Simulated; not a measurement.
## One base run on LiVTe2 (I-42d, 8 atoms in the cell) and variants with one or two settings moved

```yaml
crystal:
  lattice:
    - [-3.07393, 3.07393, 6.05778]
    - [3.07393, -3.07393, 6.05778]
    - [3.07393, 3.07393, -6.05778]
  atoms:
    - { symbol: Li, position: [0.75000, 0.25000, 0.50000] }
    - { symbol: Li, position: [0.00000, 0.00000, 0.00000] }
    - { symbol: V, position: [0.25000, 0.75000, 0.50000], spin: 2.0 }
    - { symbol: V, position: [0.50000, 0.50000, 0.00000], spin: 2.0 }
    - { symbol: Te, position: [0.13240, 0.12500, 0.50740] }
    - { symbol: Te, position: [0.61760, 0.62500, 0.49260] }
    - { symbol: Te, position: [0.37500, 0.86760, 0.99260] }
    - { symbol: Te, position: [0.87500, 0.38240, 0.00740] }
```
(The spins are starting values, not results.)

Base run A: PBE run with an electronic-structure code, self-consistent single point.

Its settings: basis.ecutwfc = 420 eV; kpoints.mp_grid.grid = 4 4 4; hamiltonian.xc = pbe; hamiltonian.pseudopotentials = {kind: paw}, with the files named one by one; magnetization.spin_polarized = true; scf.occupations.method = cold; scf.occupations.width = 0.1 eV.

The starting cell was generated: these elements placed on a structure prototype, without a prior relaxation; it need not be a known phase or ordering of this composition. The magnetic order is the one reached from the typed start; others were not searched systematically. The program's pressure includes its estimate of the finite-basis (Pulay) stress.

ΔF is the free energy per atom less that of run A. 

Runs:
- B: scf.convergence.dr2_threshold: default (1e-07 eV) → 1e-08 eV
- C: kpoints.mp_grid.grid: 4 4 4 → 2 2 2; scf.occupations.width: 0.1 eV → 0.03 eV
- D: parallel starting moments (0 0 0.1 0.1 0 0 0 0 μB)
- E: scf.occupations.width: 0.1 eV → 0.2 eV
- F: kpoints.mp_grid.grid: 4 4 4 → 9 9 9
- G: basis.precision: default → f64
- H: scf.mixing.algorithm: default (the program chose MSR1) → msr1; scf.mixing.ndim: default → 20
- I: scf.mixing.algorithm: default (the program chose MSR1) → anderson; scf.mixing.beta: default → 0.7

```csv
run,ΔF (meV/atom),pressure (GPa),largest force (eV/Å),size of the net moment (μB/atom),k-points,rough core time (s)
A,0.00,1.95,0.234,0.50,13,30
B,0.00,1.95,0.234,0.50,13,50
C,6.2,1.97,0.254,0.50,4,7
D,0.00,1.95,0.234,0.50,13,30
E,0.50,1.94,0.241,0.50,13,40
F,-0.08,1.96,0.232,0.50,75,300
G,0.00,1.95,0.234,0.50,13,80
H,0.00,1.95,0.234,0.50,13,50
I,0.00,1.95,0.234,0.50,13,50
```

Run C against A: The free energy rises by 6.2 meV/atom, the pressure moves little (1.95 to 1.97 GPa), the largest force goes from 0.234 to 0.254 eV/Å and the size of the net moment stays at 0.50 μB/atom.

Run H against A: The free energy hardly moves (within 1 meV/atom), the pressure stays at 1.95 GPa, the largest force stays at 0.234 eV/Å and the size of the net moment stays at 0.50 μB/atom.

Run D against A: The free energy hardly moves (within 1 meV/atom), the pressure stays at 1.95 GPa, the largest force stays at 0.234 eV/Å and the size of the net moment stays at 0.50 μB/atom.

Keys are those of the program.
